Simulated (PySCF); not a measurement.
Gas-phase reaction: GeHCl3 + 3 GeH2 → 3 GeHCl + GeH4

Method: PySCF energies plus ideal-gas RRHO corrections (1 bar). † marks an energy on the PBE0/def2-TZVP geometry and frequencies. MP2 freezes the core. All species are closed-shell singlets. Ge: all electrons, no relativistic terms. GeH2, GeHCl: computed as isolated molecules; such fragments, hydroxides, amides, oligomers or adducts are transient or little studied in the gas. MP2 isn't extrapolated to the basis-set limit.

HF/def2-TZVP† gives ΔH°(298 K) = -137 kJ.

What do MP2/def2-SVP†, r2SCAN/def2-TZVP†, ωB97M-V/def2-TZVP† give?

MP2/def2-SVP†: -137 kJ; r2SCAN/def2-TZVP†: -173 kJ; ωB97M-V/def2-TZVP†: -157 kJ. For scale, ΔH°(298 K) is -137 kJ at this level, -157 kJ at ωB97M-V/def2-TZVP†, and runs from -204 to -137 kJ over the 20 levels computed.
